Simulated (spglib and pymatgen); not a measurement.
Space group P-42₁m (No. 113); a = b = 7.719 Å, c = 3.883 Å, α = β = γ = 90.00°

| atom | site | symmetry | x | y | z |
|---|---|---|---|---|---|
| W | 4e | ..m | 0.7397 | 0.2397 | 0.0305 |
| O | 4e | ..m | 0.2475 | 0.2525 | 0.4931 |
| O | 8f | 1 | 0.2504 | 0.0030 | 0.0008 |

Q: How many optical modes are there at Γ, of which symmetry, and which show in IR and Raman spectra?

A: Point group -42m, 16 atoms in the primitive cell, 48 modes. Γ = 7A1 + 5A2 + 5B1 + 7B2 + 12E. Acoustic: B2 + E. IR active: 6B2 + 11E. Raman active: 7A1 + 5B1 + 6B2 + 11E. Silent: 5A2. (Labels as in phonopy's character tables, standard setting.)

Q: State what symmetry allows for the dielectric, piezoelectric and elastic tensors.

A: 
| Item | Value |
|---|---|
| Point group | -42m |
| Centre of inversion | no |
| Chiral (Sohncke) group | no |
| Spontaneous polarisation | forbidden |
| Dielectric tensor | 2 independent; non-zero ε11, ε22, ε33 |
| Piezoelectric tensor | 2 independent; non-zero d14, d25, d36 |
| Elastic tensor | 6 independent; non-zero C11, C12, C13, C22, C23, C33, C44, C55, C66 |

(Cartesian frame: a along x, b in the xy plane; Voigt indices.)

The structure is the DFT-relaxed one (GGA, GGA+U or r2SCAN) of Materials Project entry mp-2235359. (spglib and pymatgen; tolerance 0.01 Å.)
